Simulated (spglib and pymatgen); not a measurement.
Total pair distribution g(r) of the ideal crystal, all pairs weighted alike, broadened by a Gaussian of σ = 0.08 Å:

| r (Å) | g(r) |
|---|---|
| 2.2 | 0.00 |
| 2.3 | 0.01 |
| 2.4 | 0.19 |
| 2.5 | 1.26 |
| 2.6 | 2.10 |
| 2.7 | 1.19 |
| 2.8 | 0.40 |
| 2.9 | 1.37 |
| 3.0 | 3.47 |
| 3.1 | 3.00 |
| 3.2 | 1.50 |
| 3.3 | 1.73 |
| 3.4 | 1.62 |
| 3.5 | 0.75 |
| 3.6 | 0.50 |
| 3.7 | 0.42 |
| 3.8 | 0.38 |
| 3.9 | 0.36 |
| 4.0 | 0.89 |
| 4.1 | 1.20 |
| 4.2 | 1.64 |
| 4.3 | 1.32 |
| 4.4 | 0.83 |
| 4.5 | 0.27 |
| 4.6 | 0.19 |
| 4.7 | 0.49 |
| 4.8 | 0.50 |
| 4.9 | 0.87 |
| 5.0 | 1.54 |
| 5.1 | 1.28 |
| 5.2 | 1.18 |
| 5.3 | 1.12 |
| 5.4 | 1.01 |
| 5.5 | 0.75 |
| 5.6 | 0.70 |
| 5.7 | 0.94 |
| 5.8 | 1.48 |
| 5.9 | 1.69 |
| 6.0 | 1.12 |

**Question.** Which structure gives this pair distribution?
A. TbGePd, Imm2 (No. 44), a = 4.4265 Å, b = 21.1751 Å, c = 7.6466 Å, α = β = γ = 90.00°
B. Tb2AlGe3, Pnma (No. 62), a = 6.8091 Å, b = 4.2348 Å, c = 17.8267 Å, α = β = γ = 90.00°
C. TbAl7Au3, R-3c, hexagonal axes (No. 167), a = b = 8.1087 Å, c = 21.1563 Å, α = β = 90.00°, γ = 120.00°
D. Tb5Ge3C, P6₃/mcm (No. 193), a = b = 8.5458 Å, c = 6.4965 Å, α = β = 90.00°, γ = 120.00°

**Answer.** B, Tb2AlGe3, Pnma (No. 62), a = 6.8091 Å, b = 4.2348 Å, c = 17.8267 Å, α = β = γ = 90.00°

Other candidates: TbAl7Au3, DFT-relaxed, Materials Project mp-11033; TbGePd, DFT-relaxed, Materials Project mp-1189420; Tb5Ge3C, DFT-relaxed, Materials Project mp-1105792.

Structure: Materials Project mp-571381, relaxed with DFT. (spglib and pymatgen; tolerance 0.01 Å.)
